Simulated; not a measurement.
Calculation: frozen-core CCSD(T)/def2-TZVPP // CAM-B3LYP-D3(BJ)/def2-TZVP.

Input for the program:
```yaml
crystal:
  periodic: [false, false, false]
  atoms:
    - { symbol: Si, position_ang: [1.076969, 0.107942, 0.426791] }
    - { symbol: Si, position_ang: [-1.077001, -0.107944, -0.426829] }
    - { symbol: H, position_ang: [1.901608, -0.958999, -0.264755] }
    - { symbol: H, position_ang: [1.660927, 1.338054, -0.238377] }
    - { symbol: H, position_ang: [-1.901592, 0.958996, 0.264778] }
    - { symbol: H, position_ang: [-1.660909, -1.338051, 0.238393] }
basis:
  gaussian: { orbitals: def2-TZVPP }
correlation:
  method: ccsd_t
total_charge: -1
magnetization:
  spin_polarized: true
  initial_magnetization: 1
```

Output:

```
Functional definition: HF
788 factors; integrals over basis functions are off by at most 6.4e-4 eV
mean field evaluation 1: about -15785.5581 eV, gradient 9.4e0 eV
mean field evaluation 2: about -15785.5640 eV, gradient 9.4e0 eV
mean field evaluation 4: about -15786.8603 eV, gradient 1.6e0 eV
mean field evaluation 8: about -15786.9204 eV, gradient 3.9e-3 eV
mean field evaluation 16: about -15786.8572 eV, gradient 1.6e0 eV
mean field evaluation 32: about -15784.2411 eV, gradient 1.6e-1 eV
mean field -15786.92035308 eV, -580.1586222166 hartree, gradient 1.6e-6 eV, S^2 0.832728; 3 other end points of the search recorded, 0 dependent functions left out
determinant -15786.92035308 eV, -580.1586222166 hartree, with singles and doubles -15795.20008107 eV, -580.4628966082 hartree
determinant -15784.24108573 eV, -580.0601609577 hartree, with singles and doubles -15792.93187812 eV, -580.3795416872 hartree
10 core orbitals not correlated
reference -15786.92035308 eV, -580.1586222166 hartree; 7, 6 occupied and 123, 124 virtual orbitals, 788 factors
second order -6.86002779 eV of doubles, -0.00000000 eV of singles
cycle   1  -8.08642269 eV  change   -5.3e-1 eV  update   2.5e-2
cycle   2  -8.10126110 eV  change   -1.5e-2 eV  update   6.0e-3
cycle   3  -8.10410584 eV  change   -2.8e-3 eV  update   2.5e-3
cycle   4  -8.10555935 eV  change   -1.5e-3 eV  update   8.9e-4
cycle   5  -8.10596717 eV  change   -4.1e-4 eV  update   4.0e-4
cycle   6  -8.10616635 eV  change   -2.0e-4 eV  update   1.5e-4
cycle   7  -8.10624193 eV  change   -7.6e-5 eV  update   5.6e-5
cycle   8  -8.10623738 eV  change    4.5e-6 eV  update   2.1e-5
cycle   9  -8.10622658 eV  change    1.1e-5 eV  update   9.5e-6
perturbative correction -0.34729836 eV, -0.0127629792 hartree
Total energy: -15795.37387801 eV, -580.4692835280 hartree
```

Cost: very roughly 40 core-seconds.
